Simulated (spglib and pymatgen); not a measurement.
Space group Pnma (No. 62); a = 6.3316 Å, b = 3.7103 Å, c = 7.2710 Å, α = 90.00°, β = 90.00°, γ = 90.00°

```csv
atom,site,symmetry,x,y,z
Nb,4c,.m.,0.0171,0.2500,0.1635
Ni,4c,.m.,0.1602,0.2500,0.5743
As,4c,.m.,0.2099,0.7500,0.3811
```

Compute the powder pattern for Co Kα radiation (λ = 1.79026 Å).

Simulated powder pattern, Co Kα, λ = 1.79026 Å (kinematic, ideal powder, no thermal factors, no anomalous dispersion; the 30 strongest lines at most, above 1 %, up to 2θ = 90°):

```json
[
 {"2θ (°)": "32.99", "d (Å)": "3.153", "I/Imax (%)": "2.8", "hkl": "(102)"},
 {"2θ (°)": "43.64", "d (Å)": "2.408", "I/Imax (%)": "5.1", "hkl": "(210)"},
 {"2θ (°)": "43.75", "d (Å)": "2.403", "I/Imax (%)": "100", "hkl": "(112)"},
 {"2θ (°)": "44.04", "d (Å)": "2.387", "I/Imax (%)": "12", "hkl": "(202)"},
 {"2θ (°)": "46.10", "d (Å)": "2.286", "I/Imax (%)": "96", "hkl": "(211)"},
 {"2θ (°)": "46.59", "d (Å)": "2.264", "I/Imax (%)": "19", "hkl": "(103)"},
 {"2θ (°)": "52.35", "d (Å)": "2.029", "I/Imax (%)": "24", "hkl": "(013)"},
 {"2θ (°)": "52.42", "d (Å)": "2.027", "I/Imax (%)": "35", "hkl": "(301)"},
 {"2θ (°)": "52.95", "d (Å)": "2.008", "I/Imax (%)": "1.7", "hkl": "(212)"},
 {"2θ (°)": "55.19", "d (Å)": "1.932", "I/Imax (%)": "13", "hkl": "(113)"},
 {"2θ (°)": "57.70", "d (Å)": "1.855", "I/Imax (%)": "36", "hkl": "(020)"},
 {"2θ (°)": "58.74", "d (Å)": "1.825", "I/Imax (%)": "9.8", "hkl": "(302)"},
 {"2θ (°)": "59.00", "d (Å)": "1.818", "I/Imax (%)": "14", "hkl": "(004)"},
 {"2θ (°)": "60.43", "d (Å)": "1.779", "I/Imax (%)": "2.4", "hkl": "(311)"},
 {"2θ (°)": "63.20", "d (Å)": "1.708", "I/Imax (%)": "15", "hkl": "(213)"},
 {"2θ (°)": "68.44", "d (Å)": "1.592", "I/Imax (%)": "9.8", "hkl": "(303)"},
 {"2θ (°)": "68.87", "d (Å)": "1.583", "I/Imax (%)": "2.9", "hkl": "(400)"},
 {"2θ (°)": "68.98", "d (Å)": "1.581", "I/Imax (%)": "2.7", "hkl": "(114)"},
 {"2θ (°)": "75.33", "d (Å)": "1.465", "I/Imax (%)": "5.0", "hkl": "(222)"},
 {"2θ (°)": "75.88", "d (Å)": "1.456", "I/Imax (%)": "1.9", "hkl": "(410)"},
 {"2θ (°)": "76.16", "d (Å)": "1.451", "I/Imax (%)": "2.1", "hkl": "(402)"},
 {"2θ (°)": "77.20", "d (Å)": "1.435", "I/Imax (%)": "8.7", "hkl": "(123)"},
 {"2θ (°)": "77.66", "d (Å)": "1.428", "I/Imax (%)": "4.4", "hkl": "(411)"},
 {"2θ (°)": "78.33", "d (Å)": "1.417", "I/Imax (%)": "3.3", "hkl": "(105)"},
 {"2θ (°)": "81.70", "d (Å)": "1.368", "I/Imax (%)": "20", "hkl": "(321)"},
 {"2θ (°)": "82.77", "d (Å)": "1.354", "I/Imax (%)": "3.7", "hkl": "(015)"},
 {"2θ (°)": "85.28", "d (Å)": "1.321", "I/Imax (%)": "2.9", "hkl": "(205)"},
 {"2θ (°)": "86.94", "d (Å)": "1.301", "I/Imax (%)": "6.8", "hkl": "(322)"},
 {"2θ (°)": "87.17", "d (Å)": "1.298", "I/Imax (%)": "9.5", "hkl": "(024)"},
 {"2θ (°)": "87.77", "d (Å)": "1.291", "I/Imax (%)": "17", "hkl": "(314)"}
]
```

The structure is the DFT-relaxed one (GGA, GGA+U or r2SCAN) of Materials Project entry mp-1103243. By spglib and pymatgen, symprec 0.01 Å.
